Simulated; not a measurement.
Consider NbI2 (1T sheet).

The cell holds 3 atoms: 1 Nb and 2 I. Cell: a = 3.685 Å, b = 3.685 Å, c = 30.818 Å, α = 90.0°, β = 90.0°, γ = 120.0°. Vacuum lies along c.

```xyz
3
Lattice="2.6054 -2.6054 0.0000 -2.6054 0.0000 -2.6054 17.7930 17.7930 -17.7930" Properties=species:S:1:pos:R:3
Nb    5.6318    5.6318   -5.6318
I     5.8740    5.8740   -8.4794
I     5.3896    2.7842   -5.3896
```

The structure was relaxed with PBE. The structure was generated from a model, not taken from a measurement. The runs that relaxed it are not among those shown. The program's search for lower electronic states was switched off, so nothing shows that the state found is the lowest. Spin-orbit coupling is left out unless a run names it. PAW set soft_2, made with PBE.

A constrained-RPA run (non-magnetic PBE; Nb d, bands v2 to c3, 6×6×1 mesh, medium accuracy) builds 5 functions on bands 4.2 eV wide, with 3.0 electrons in the window. The bare on-site interaction is 9.5 eV and the bare J 0.31 eV.

Question: What U and J survive the screening?

On the Nb d shell, U = 2.98 eV (32 % of the bare value), U′ = 2.50 eV, J = 0.22 eV.

The parent state is non-magnetic and the interaction static (zero frequency); U depends on the window and the orbitals, so it belongs to this model alone.

The run (SCF and constrained RPA, PBE, NbI2, 3 atoms, k-mesh 6×6×1, cutoff 420 eV, screening k-mesh 6×6×1) took 2.8 min on 8 threads of Arm Neoverse V2, shared host.

[Paths, hosts, dates, memory and timing lines, banners, echoed tables and standing remarks are left out of the program output.]

[Logs are printed without paths, hosts, clocks, repeated set-up lines and the standing remarks that a program may print on its own settings, such as how far it seeks lower states.]

[Runs of the session that timed out or met a known fault of the program may be left out.]

[Hosts, paths, dates, database ids (printed as entryN), source tags and the programs' standing remarks are cut or masked in the printed files.]
